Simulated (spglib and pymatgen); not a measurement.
Space group Pbca (No. 61); a = 5.919 Å, b = 26.602 Å, c = 6.050 Å, α = 90.00°, β = 90.00°, γ = 90.00°

```
atom  site  symmetry       x       y       z
----  ----  --------  ------  ------  ------
La      8c         1  0.4980  0.0915  0.4995
Si      8c         1  0.0820  0.2926  0.0871
As      8c         1  0.2503  0.0001  0.2496
As      8c         1  0.4778  0.2881  0.0405
As      8c         1  0.4958  0.1255  0.0039
```

Primitive lattice vectors (Å):
```
 5.9185   0.0000   0.0000
 0.0000  26.6015   0.0000
 0.0000   0.0000   6.0502
```

**Question.** Compute the reciprocal basis b1, b2, b3 (a_i·b_j = 2π δ_ij).

**Answer.** rows in 1/Å:
```
1.0616  0.0000  0.0000
0.0000  0.2362  0.0000
0.0000  0.0000  1.0385
```

Zone volume 0.2604 Å⁻³.

**Question.** Reduce the Γ-centred 6×2×6 Monkhorst–Pack mesh by symmetry and time reversal: how many points are left?

**Answer.** 32 of 72.

Coordinates from mp-648984 of the Materials Project (computed, not measured). By spglib and pymatgen, symprec 0.01 Å.
